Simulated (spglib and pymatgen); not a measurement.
The cell below is in an arbitrary setting: basis, origin, orientation and order of atoms are not standard.

```xyz
24
Lattice="0.0000 -6.8879 0.0000 6.8879 -6.8879 -6.8879 0.0000 0.0000 6.8879" Properties=species:S:1:pos:R:3 pbc="T T T"
Mo     4.9500   -11.8130    -2.5190
Mo     2.5525    -6.1117    -1.3082
Mo     2.0254    -3.8787     0.3978
Mo     5.4693   -10.0750    -0.2617
Mo     5.9965    -7.8420    -5.4437
Mo     0.2951    -6.6311     3.8417
Mo     6.6559   -11.2859    -4.7521
Mo     0.8145    -1.4812    -0.7888
Mo     1.5060    -2.1406     2.6552
Mo     4.2585    -5.5846     0.9249
Mo     3.7391    -7.3226    -3.7056
Mo     3.2120    -9.5557    -1.9997
N      0.2940    -2.6666     0.9239
N      3.7379    -4.3991    -0.7876
N      5.4704    -6.1106    -4.2316
N      2.0265    -7.8431     4.3678
Pd     5.0094    -7.3820    -1.2488
Pd     1.5654    -6.5717     1.3849
Pd     4.1991   -10.0156     2.1952
Pd     0.7551    -3.9380     4.8288
Pt     2.4742    -4.8468     3.1040
Pt     6.7342   -12.5508    -0.3400
Pt     3.2903    -8.2908     0.4761
Pt     5.9182    -9.1069    -2.9679
```

Problem. What is the symmetry of this crystal? Give space group, standard cell and sites.

Solution. Cubic, point group 23, Pearson symbol cP24; the primitive cell holds 24 atoms. Sites, in one of the equivalent choices of origin:

Space group P2₁3 (No. 198); a = 6.888 Å, b = 6.888 Å, c = 6.888 Å, α = 90.00°, β = 90.00°, γ = 90.00°

```tsv
atom	site	symmetry	x	y	z
Mo	12b	1	0.1244	0.8002	0.0479
Pd	4a	.3.	0.1912	0.1912	0.1912
Pt	4a	.3.	0.5592	0.5592	0.5592
N	4a	.3.	0.8758	0.8758	0.8758
```

Coordinates from mp-1221504 of the Materials Project (computed, not measured). Worked out with spglib and pymatgen to 0.01 Å.
